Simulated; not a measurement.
A thermal frame of GaN (wurtzite), cell Ga48N48, with the crystal as the starting point [in the run: it stayed crystalline; mean temperature 298 K (target 300 K); density 6.08 g/cm³], from MD with PBEsol at 300 K. These are PBEsol (plane waves, PAW) values and carry that method's errors.

```json
{
  "plane_wave_cutoff": "420 eV",
  "k-points": "Γ only",
  "Fermi-Dirac width": "0.026 eV",
  "spin": "not polarised; no spin-orbit coupling"
}
```

A check of the k-sampling: on the last frame of the same run a denser mesh moved the PBEsol forces by 0.018 eV/Å rms, the static pressure by 0.16 GPa and the free energy by -29 meV/atom.

```
CELL_PARAMETERS angstrom
      9.59982     0.00000     0.00000
      0.00000    11.02565     0.00000
      0.00000     0.00000    10.36578
ATOMIC_POSITIONS crystal
  Ga 0.98186 0.14361 0.99826
  Ga 0.15230 0.07013 0.23951
  N  0.99298 0.15638 0.18642
  N  0.14936 0.06236 0.43068
  Ga 0.15273 0.40115 0.99771
  Ga 0.98539 0.32253 0.25349
  N  0.15688 0.40402 0.18485
  N  0.98236 0.32477 0.43881
  Ga 0.98078 0.15024 0.48882
  Ga 0.15774 0.06243 0.75260
  N  0.98354 0.14490 0.68122
  N  0.14827 0.06553 0.93662
  Ga 0.15196 0.40114 0.50073
  Ga 0.98412 0.30495 0.74611
  N  0.15692 0.39284 0.69126
  N  0.98793 0.31203 0.93985
  Ga 0.99395 0.64695 0.99820
  Ga 0.16698 0.56365 0.25039
  N  0.99268 0.64587 0.18662
  N  0.16359 0.56934 0.44014
  Ga 0.16056 0.89393 0.99218
  Ga 0.98705 0.81734 0.25216
  N  0.16040 0.89634 0.18434
  N  0.98477 0.80929 0.43357
  Ga 0.99328 0.65043 0.49315
  Ga 0.16172 0.55396 0.74649
  N  0.99584 0.64813 0.68102
  N  0.16185 0.57722 0.93699
  Ga 0.15181 0.89553 0.49248
  Ga 0.00174 0.81413 0.74862
  N  0.16404 0.89729 0.68215
  N  0.98654 0.81431 0.93663
  Ga 0.31638 0.14893 0.99000
  Ga 0.49145 0.06527 0.24350
  N  0.32045 0.14695 0.18761
  N  0.48727 0.06658 0.43346
  Ga 0.49267 0.39664 0.99486
  Ga 0.32653 0.31703 0.24737
  N  0.49216 0.39656 0.18535
  N  0.32071 0.31555 0.43485
  Ga 0.32416 0.14802 0.49633
  Ga 0.49189 0.05683 0.74752
  N  0.32584 0.14536 0.69173
  N  0.48855 0.06792 0.93105
  Ga 0.48684 0.39932 0.49462
  Ga 0.33548 0.30825 0.75805
  N  0.49415 0.40036 0.68328
  N  0.31804 0.32630 0.94100
  Ga 0.33332 0.65435 0.98846
  Ga 0.48703 0.56660 0.24175
  N  0.32786 0.65376 0.17868
  N  0.49186 0.57545 0.42671
  Ga 0.49278 0.89618 0.99824
  Ga 0.32154 0.81759 0.25130
  N  0.48867 0.89651 0.19082
  N  0.32166 0.82210 0.44097
  Ga 0.32519 0.65345 0.49622
  Ga 0.49790 0.56222 0.74941
  N  0.33607 0.64401 0.68170
  N  0.49906 0.56525 0.93847
  Ga 0.48480 0.89915 0.49702
  Ga 0.32673 0.80040 0.74450
  N  0.48958 0.89448 0.68026
  N  0.32985 0.81546 0.93169
  Ga 0.65198 0.15036 0.99588
  Ga 0.82054 0.06525 0.24757
  N  0.65765 0.15349 0.17902
  N  0.81467 0.06457 0.43140
  Ga 0.83017 0.40660 0.99262
  Ga 0.66081 0.32209 0.23520
  N  0.83085 0.40488 0.18593
  N  0.65602 0.32374 0.43216
  Ga 0.65495 0.15258 0.50039
  Ga 0.81780 0.06277 0.74079
  N  0.65168 0.15227 0.68655
  N  0.81749 0.07204 0.93923
  Ga 0.81441 0.40759 0.49780
  Ga 0.66487 0.32357 0.74042
  N  0.82851 0.40693 0.68728
  N  0.65911 0.31827 0.92995
  Ga 0.66622 0.65099 0.99172
  Ga 0.82238 0.56483 0.23726
  N  0.65605 0.64441 0.18059
  N  0.82248 0.57026 0.43134
  Ga 0.82457 0.89276 0.00291
  Ga 0.66108 0.81165 0.24768
  N  0.82369 0.90327 0.18705
  N  0.65672 0.81595 0.43767
  Ga 0.66288 0.64974 0.49394
  Ga 0.83233 0.56966 0.75125
  N  0.66570 0.64065 0.68022
  N  0.82680 0.57557 0.93412
  Ga 0.81958 0.90101 0.50248
  Ga 0.65458 0.81229 0.73533
  N  0.82068 0.89528 0.68431
  N  0.66459 0.82055 0.92342
```

Task: Give the forces on atoms 1, 2, 11, 16, 19, 22, 25, 31, 38, 44, 58, 80, 86, 89, 90, 93 (eV/Å), the static pressure (no kinetic part), the Kohn-Sham gap at the supercell's Γ point.

Result: 
| atom | Fx Fy Fz |
|---|---|
| Ga1 | 0.179 0.988 0.454 |
| Ga2 | 0.509 -0.977 0.850 |
| N11 | 0.600 -0.531 -0.129 |
| N16 | 0.340 0.528 -0.828 |
| N19 | 0.132 0.597 0.068 |
| Ga22 | 0.738 -0.604 -1.298 |
| Ga25 | -0.508 -1.064 0.368 |
| N31 | -0.282 -0.228 0.520 |
| Ga38 | -0.649 -0.494 -0.306 |
| N44 | -0.511 -0.477 0.876 |
| Ga58 | 0.351 0.175 -0.303 |
| N80 | 0.116 0.304 0.421 |
| Ga86 | -0.673 0.114 0.314 |
| Ga89 | -0.822 -0.043 -0.061 |
| Ga90 | 0.003 0.233 -1.048 |
| Ga93 | 0.228 -0.476 -1.015 |
* **static pressure (no kinetic part)**: -0.38 GPa
* **Kohn-Sham gap at the supercell's Γ point**: 1.75 eV
